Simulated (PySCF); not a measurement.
Gas-phase reaction: F + 2 CF₂ = C₂F₅

Energies from PySCF, thermal terms from the rigid-rotor harmonic-oscillator model, ideal gas at 1 bar. † marks an energy on the PBE0/def2-TZVP geometry and frequencies; other levels use their own. 6-31G* has spherical d functions here. Open shells (unrestricted): F (multiplicity 2, electronic degeneracy 6), C₂F₅ (multiplicity 2); the rest are closed-shell singlets. Spin-orbit splitting is ignored; it lowers the true energy and changes the entropy of F. B3LYP is the form with VWN-RPA correlation. C₂F₅: computed as isolated molecules; such fragments, hydroxides, amides, oligomers or adducts are transient or little studied in the gas. The harmonic model lacks anharmonicity and excited electronic states, which grow with temperature; levels with a mode under 35 cm⁻¹ are left out. Internal rotation in C₂F₅ is treated as a harmonic vibration of one conformer, which makes the entropy rough.

ΔH° and ΔS° at 298 K: B3LYP/6-31G* -623 kJ, -299 J/K; HF/6-31G* -491 kJ, -304 J/K; HF/def2-TZVP† -469 kJ, -301 J/K.

### Question
With the heat capacities included, give log10 K (1 bar) at 600, 800, 1000, 1200, 1600 K from B3LYP/6-31G*, HF/6-31G*, HF/def2-TZVP†.

### Answer
```
T (K)  B3LYP/6-31G*  HF/6-31G*  HF/def2-TZVP†
-----  ------------  ---------  -------------
600            38.7       26.8           25.1
800            25.1       16.2           14.9
1000           17.1        9.8            8.9
1200           11.7        5.6            4.9
1600            5.1        0.4           -0.1
```
